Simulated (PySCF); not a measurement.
Gas-phase reaction: 6 SiH2F = i-Si4H10 + 2 F2 + 2 SiHF

Computed with PySCF and rigid-rotor harmonic-oscillator thermochemistry at 1 bar. † marks an energy on the PBE0/def2-TZVP geometry and frequencies; other levels use their own. MP2 freezes the core. 6-31G* has spherical d functions here. Open shells (unrestricted): SiH2F (multiplicity 2); the rest are closed-shell singlets. B3LYP is the form with VWN-RPA correlation. SiH2F, SiHF: computed as isolated molecules; such fragments, hydroxides, amides, oligomers or adducts are transient or little studied in the gas. MP2 isn't extrapolated to the basis-set limit.

| level | ΔH°(298 K), kJ |
|---|---|
| B3LYP/6-31G* | (withheld) |
| HF/6-31G* | 1188 |
| M06-2X/def2-TZVP† | (withheld) |
| MP2/def2-SVP† | 934 |
| MP2/def2-TZVPP† | 1021 |
| PBE/def2-TZVP† | 867 |
| PBE0/def2-TZVP | (withheld) |
| r2SCAN/def2-TZVP† | (withheld) |

Problem. Complete the blanks.

Solution. 
- B3LYP/6-31G*, ΔH°(298 K), kJ: 852
- M06-2X/def2-TZVP†, ΔH°(298 K), kJ: 1011
- PBE0/def2-TZVP, ΔH°(298 K), kJ: 940
- r2SCAN/def2-TZVP†, ΔH°(298 K), kJ: 999
